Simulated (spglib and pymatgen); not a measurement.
```cif
data_Cl4Cu4O12Sr2Te4
_chemical_formula_sum 'Sr2 Cu4 Te4 Cl4 O12'
_space_group_name_H-M_alt 'P21'
_space_group_IT_number 4
_space_group_name_Hall 'P 2yb'
_cell_length_a 7.30304
_cell_length_b 7.37438
_cell_length_c 8.38359
_cell_angle_alpha 90.000
_cell_angle_beta 96.732
_cell_angle_gamma 90.000
loop_
_space_group_symop_operation_xyz
  'x, y, z'
  '-x, y+1/2, -z'
loop_
_atom_site_label
_atom_site_type_symbol
_atom_site_symmetry_multiplicity
_atom_site_Wyckoff_symbol
_atom_site_fract_x
_atom_site_fract_y
_atom_site_fract_z
_atom_site_occupancy
Sr1 Sr 2 a 0.37430 0.45370 0.44010 1
Cu1 Cu 2 a 0.18070 0.44370 0.91500 1
Cu2 Cu 2 a 0.13940 0.96170 0.41320 1
Te1 Te 2 a 0.36870 0.09580 0.11520 1
Te2 Te 2 a 0.85150 0.32110 0.26720 1
Cl1 Cl 2 a 0.39950 0.20390 0.73160 1
Cl2 Cl 2 a 0.04740 0.72820 0.11630 1
O1 O 2 a 0.03780 0.40160 0.43530 1
O2 O 2 a 0.70210 0.29360 0.44220 1
O3 O 2 a 0.96200 0.08300 0.25690 1
O4 O 2 a 0.35910 0.07870 0.34210 1
O5 O 2 a 0.30840 0.34670 0.11500 1
O6 O 2 a 0.62930 0.13070 0.12400 1
```

Which lines does a powder of this crystal give with Co Kα radiation (λ = 1.79026 Å)?

Simulated powder pattern, Co Kα, λ = 1.79026 Å (kinematic, ideal powder, no thermal factors, no anomalous dispersion; the 30 strongest lines at most, above 1 %, up to 2θ = 90°):

```
2θ (°)  d (Å)  I/Imax (%)       hkl
------  -----  ----------  --------
18.66   5.520         100     (011)
24.39   4.237          20     (111)
28.59   3.625          48     (012)
29.83   3.477          33  (-2 0 1)
30.68   3.384          51  (-1 1 2)
30.79   3.371          39     (021)
31.61   3.287          41     (120)
31.93   3.254          83     (210)
32.59   3.191          17     (201)
33.07   3.145          62  (-2 1 1)
33.37   3.118          48     (112)
34.68   3.003          50     (121)
35.60   2.928          63     (211)
37.85   2.760          32     (022)
38.64   2.706          19  (-2 1 2)
38.73   2.700          39  (-1 0 3)
39.50   2.649          33  (-1 2 2)
40.32   2.597          20     (013)
41.35   2.535          18  (-1 1 3)
41.69   2.515          16     (122)
44.49   2.364          37     (113)
44.63   2.358          21     (031)
45.23   2.328          30     (130)
46.57   2.264          23  (-1 3 1)
52.56   2.022          18     (320)
57.02   1.875          23  (-3 1 3)
59.17   1.813          20     (400)
62.50   1.725          17     (303)
66.85   1.625          20     (142)
81.20   1.376          17  (-1 4 4)
```

The structure is the DFT-relaxed one (GGA, GGA+U or r2SCAN) of Materials Project entry mp-556868. Analysis: spglib and pymatgen, 0.01 Å.
